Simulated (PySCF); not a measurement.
Gas-phase reaction: Ge(CH3)4 = CH3GeH3 + C3H6 (propylene)

Energies from PySCF (xtb for GFN2), thermal terms from the rigid-rotor harmonic-oscillator model, ideal gas at 1 bar. † marks an energy on the PBE0/def2-TZVP geometry and frequencies; other levels use their own. CCSD(T) freezes the core. 6-31G* has spherical d functions here. All species are closed-shell singlets. B3LYP is the form with VWN-RPA correlation. Ge: all electrons, no relativistic terms. CCSD(T) isn't extrapolated to the basis-set limit. The harmonic model lacks anharmonicity and excited electronic states, which grow with temperature; levels with a mode under 35 cm⁻¹ are left out. Internal rotation in Ge(CH3)4, CH3GeH3, C3H6 (propylene) is treated as a harmonic vibration of one conformer, which makes the entropy rough.

ΔH° and ΔS° at 298 K: B3LYP/6-31G* 137 kJ, 155 J/K; BLYP/def2-TZVP† 124 kJ, 156 J/K; CCSD(T)/def2-SVP† 140 kJ, 156 J/K; GFN2-xTB 66 kJ, 147 J/K; HF/def2-TZVP† 126 kJ, 156 J/K.

With the heat capacities included, give log10 K (1 bar) at 500, 600, 1000, 1800, 2500 K from B3LYP/6-31G*, BLYP/def2-TZVP†, CCSD(T)/def2-SVP†, GFN2-xTB, HF/def2-TZVP†.


```csv
T (K),B3LYP/6-31G*,BLYP/def2-TZVP†,CCSD(T)/def2-SVP†,GFN2-xTB,HF/def2-TZVP†
500,-6.3,-4.9,-6.6,0.7,-5.1
600,-4.0,-2.8,-4.2,1.8,-3.0
1000,0.5,1.2,0.4,3.9,1.1
1800,3.4,3.8,3.3,5.1,3.7
2500,4.3,4.6,4.3,5.4,4.5
```
